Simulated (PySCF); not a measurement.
PySCF input file for C2H8AsBO2, SMILES COB(OC)[AsH2], TDA-ωB97X/def2-SVPD. Geometry: r2SCAN-D4/def2-SVP. Other conformers were not sampled.

```python
import numpy as np
from pyscf import gto, scf, dft, tdscf

mol = gto.M(
    atom='''
    B    -0.10498410   -0.54690371   -0.08822823
    As    0.62572559    1.26013739    0.57506573
    H     0.92838813    0.73221136    1.96569444
    H    -0.73860248    1.80501199    0.97867114
    O    -1.08622886   -0.66675510   -1.02498170
    C    -1.77485108    0.43739302   -1.57428645
    H    -1.08329941    1.24614110   -1.86885795
    H    -2.31373162    0.09499562   -2.46951023
    H    -2.50786681    0.84453482   -0.85723992
    O     0.50709421   -1.66766649    0.36540381
    C     0.12867082   -2.94382486   -0.13154237
    H     0.23593169   -2.99333535   -1.22726687
    H     0.78479059   -3.69274736    0.33316707
    H    -0.91947540   -3.17286370    0.12091053
    ''',
    basis='def2-SVPD',
    charge=0,
    spin=0,
    max_memory=1600,
    verbose=4,
)
mf = dft.RKS(mol, xc='wb97x').density_fit(auxbasis='def2-universal-jkfit')
mf.grids.level = 3
mf.conv_tol = 1e-9
mf.max_cycle = 100
mf.kernel()
mf.grids = dft.Grids(mol).set(level=1).build(with_non0tab=True)  # coarser grid for the response kernel
td = tdscf.TDA(mf)
td.singlet = True
td.nstates = 6
td.conv_tol = 1e-4
td.kernel(x0=td.get_init_guess(mf, 11))
td.analyze()
tt = tdscf.TDA(mf)
tt.singlet = False
tt.nstates = 2
tt.conv_tol = 1e-4
tt.kernel(x0=tt.get_init_guess(mf, 7))
tt.analyze(verbose=3)
```

Program output:

```
PySCF version 2.14.0

[INPUT] verbose = 4
[INPUT] num. atoms = 14
[INPUT] num. electrons = 74
[INPUT] charge = 0
[INPUT] spin (= nelec alpha-beta = 2S) = 0
[INPUT] symmetry False subgroup None
[INPUT] Mole.unit = angstrom
[INPUT] Symbol           X                Y                Z      unit          X                Y                Z       unit  Magmom
[INPUT]  1 B     -0.104984100000  -0.546903710000  -0.088228230000 AA   -0.198391196434  -1.033498228409  -0.166727191155 Bohr   0.0
[INPUT]  2 As     0.625725590000   1.260137390000   0.575065730000 AA    1.182449994232   2.381314546424   1.086716733323 Bohr   0.0
[INPUT]  3 H      0.928388130000   0.732211360000   1.965694440000 AA    1.754399302997   1.383678935695   3.714624136180 Bohr   0.0
[INPUT]  4 H     -0.738602480000   1.805011990000   0.978671140000 AA   -1.395756402125   3.410978312656   1.849420420616 Bohr   0.0
[INPUT]  5 O     -1.086228860000  -0.666755100000  -1.024981700000 AA   -2.052675053999  -1.259984531157  -1.936934695691 Bohr   0.0
[INPUT]  6 C     -1.774851080000   0.437393020000  -1.574286450000 AA   -3.353982453089   0.826553016596  -2.974970232114 Bohr   0.0
[INPUT]  7 H     -1.083299410000   1.246141100000  -1.868857950000 AA   -2.047139195803   2.354865391564  -3.531629691216 Bohr   0.0
[INPUT]  8 H     -2.313731620000   0.094995620000  -2.469510230000 AA   -4.372319087546   0.179515704833  -4.666697996512 Bohr   0.0
[INPUT]  9 H     -2.507866810000   0.844534820000  -0.857239920000 AA   -4.739181427787   1.595939512459  -1.619948671844 Bohr   0.0
[INPUT] 10 O      0.507094210000  -1.667666490000   0.365403810000 AA    0.958269176253  -3.151432933215   0.690513125773 Bohr   0.0
[INPUT] 11 C      0.128670820000  -2.943824860000  -0.131542370000 AA    0.243152610023  -5.563022744086  -0.248579053076 Bohr   0.0
[INPUT] 12 H      0.235931690000  -2.993335350000  -1.227266870000 AA    0.445846278206  -5.656584010479  -2.319198266052 Bohr   0.0
[INPUT] 13 H      0.784790590000  -3.692747360000   0.333167070000 AA    1.483039280236  -6.978281157611   0.629594516024 Bohr   0.0
[INPUT] 14 H     -0.919475400000  -3.172863700000   0.120910530000 AA   -1.737556684275  -5.995843423574   0.228487787276 Bohr   0.0

nuclear repulsion = 417.257559830269
number of shells = 88
number of NR pGTOs = 316
number of NR cGTOs = 208
basis = def2-SVPD
ecp = {}


[settings echo left out]
init E= -2491.62416686878
  HOMO = -0.308721680003105  LUMO = 0.00155771181527697  gap/eV = 8.44313
cycle= 1 E= -2491.6823655734  delta_E= -0.0582  |g|= 0.774  |ddm|= 5.19
  HOMO = -0.300139582666958  LUMO = 0.0624631982709283  gap/eV = 9.86692
cycle= 2 E= -2491.68712009477  delta_E= -0.00475  |g|= 0.821  |ddm|= 2.07
  HOMO = -0.342663439137039  LUMO = 0.0648782090311499  gap/eV = 11.08977
cycle= 3 E= -2491.80298755815  delta_E= -0.116  |g|= 0.0504  |ddm|= 0.954
  HOMO = -0.343887126280771  LUMO = 0.0670739193474503  gap/eV = 11.18282
cycle= 4 E= -2491.80379517797  delta_E= -0.000808  |g|= 0.0185  |ddm|= 0.128
  HOMO = -0.343878375665365  LUMO = 0.066853529876254  gap/eV = 11.17658
cycle= 5 E= -2491.80390046585  delta_E= -0.000105  |g|= 0.00467  |ddm|= 0.0438
  HOMO = -0.343542127000299  LUMO = 0.0670098315480989  gap/eV = 11.17169
cycle= 6 E= -2491.80390810331  delta_E= -7.64e-06  |g|= 0.0014  |ddm|= 0.0123
  HOMO = -0.343624249755099  LUMO = 0.0670270240419719  gap/eV = 11.17439
cycle= 7 E= -2491.80390896751  delta_E= -8.64e-07  |g|= 0.000759  |ddm|= 0.00534
  HOMO = -0.343626643616317  LUMO = 0.0670182350565547  gap/eV = 11.17422
cycle= 8 E= -2491.80390914203  delta_E= -1.75e-07  |g|= 0.00021  |ddm|= 0.00177
  HOMO = -0.343617954355543  LUMO = 0.0670164457342639  gap/eV = 11.17393
cycle= 9 E= -2491.8039091598  delta_E= -1.78e-08  |g|= 8.04e-05  |ddm|= 0.000792
  HOMO = -0.34361894001007  LUMO = 0.0670167103125832  gap/eV = 11.17397
cycle= 10 E= -2491.80390916252  delta_E= -2.72e-09  |g|= 1.79e-05  |ddm|= 0.000346
  HOMO = -0.343620343828891  LUMO = 0.0670159053206913  gap/eV = 11.17398
cycle= 11 E= -2491.80390916273  delta_E= -2.11e-10  |g|= 6.41e-06  |ddm|= 0.00011
  HOMO = -0.3436202542597  LUMO = 0.0670157982968651  gap/eV = 11.17398
Extra cycle  E= -2491.80390916275  delta_E= -1.91e-11  |g|= 3.77e-06  |ddm|= 3.17e-05
converged SCF energy = -2491.80390916275
tot grids = 53008


******** <class 'pyscf.tdscf.rks.TDA'> for <class 'pyscf.df.df_jk.DFRKS'> ********
nstates = 6 singlet
deg_eia_thresh = 1.000e-03
wfnsym = None
conv_tol = 0.0001
eigh lindep = 1e-12
eigh level_shift = 0
eigh max_cycle = 100


Excitation energies (eV)
[6.50311518 6.64647849 7.14538733 7.63623503 8.00084435 8.1963306 ]

** Singlet excitation energies and oscillator strengths **
Excited State   1:      6.50312 eV    190.65 nm  f=0.0491
      37 -> 38        0.55789
      37 -> 39       -0.19033
      37 -> 40       -0.33032
Excited State   2:      6.64648 eV    186.54 nm  f=0.0471
      37 -> 38       -0.17967
      37 -> 39        0.32542
      37 -> 40       -0.52994
      37 -> 42        0.21542
Excited State   3:      7.14539 eV    173.52 nm  f=0.2729
      37 -> 38       -0.24988
      37 -> 39       -0.50397
      37 -> 40       -0.17418
      37 -> 41       -0.22803
      37 -> 42        0.14323
      37 -> 46        0.12600
Excited State   4:      7.63624 eV    162.36 nm  f=0.0976
      37 -> 42       -0.13446
      37 -> 43       -0.63792
      37 -> 46        0.15540
Excited State   5:      8.00084 eV    154.96 nm  f=0.0627
      35 -> 38        0.21951
      35 -> 39       -0.29874
      35 -> 40       -0.11555
      36 -> 38        0.34322
      36 -> 39       -0.34067
      36 -> 40       -0.15102
      37 -> 39        0.12250
      37 -> 44       -0.11563
Excited State   6:      8.19633 eV    151.27 nm  f=0.0395
      35 -> 38       -0.17504
      35 -> 39       -0.14277
      36 -> 39       -0.25406
      37 -> 38       -0.18344
      37 -> 41        0.39370
      37 -> 44        0.33842

** Transition electric dipole moments (AU) **
state          X           Y           Z        Dip. S.      Osc.
  1         0.3774     -0.1036     -0.3933      0.3079      0.0491
  2         0.3223     -0.1697      0.3958      0.2893      0.0471
  3        -0.7929     -0.9602      0.0900      1.5587      0.2729
  4         0.1913      0.6223      0.3125      0.5215      0.0976
  5        -0.0795      0.3439      0.4421      0.3201      0.0627
  6         0.1539      0.4160     -0.0092      0.1968      0.0395

** Transition velocity dipole moments (imaginary part, AU) **
state          X           Y           Z        Dip. S.      Osc.
  1         0.1014      0.0538     -0.0846      0.0203      0.0567
  2         0.0071     -0.0168      0.0481      0.0026      0.0072
  3        -0.1216     -0.1818     -0.0270      0.0486      0.1233
  4         0.0762      0.1372      0.0235      0.0252      0.0598
  5         0.0137      0.0815      0.0818      0.0135      0.0307
  6         0.0635      0.1120     -0.0173      0.0169      0.0373

** Transition magnetic dipole moments (imaginary part, AU) **
state          X           Y           Z
  1         0.3626     -0.1891      0.3392
  2        -0.4563      0.4470      0.6717
  3        -0.7356      0.4823     -0.3724
  4        -0.3882      0.3214     -0.3526
  5        -0.3845      0.4268     -0.4129
  6         0.3001      0.0423     -0.1012


******** <class 'pyscf.tdscf.rks.TDA'> for <class 'pyscf.df.df_jk.DFRKS'> ********
nstates = 2 triplet
deg_eia_thresh = 1.000e-03
wfnsym = None
conv_tol = 0.0001
eigh lindep = 1e-12
eigh level_shift = 0
eigh max_cycle = 100


Excitation energies (eV)
[5.66438516 5.80063509]

** Triplet excitation energies and oscillator strengths **
Excited State   1:      5.66439 eV    218.88 nm  f=0.0000
Excited State   2:      5.80064 eV    213.74 nm  f=0.0000
```

The run converged.

Cost: around 9 core-minutes (rough).
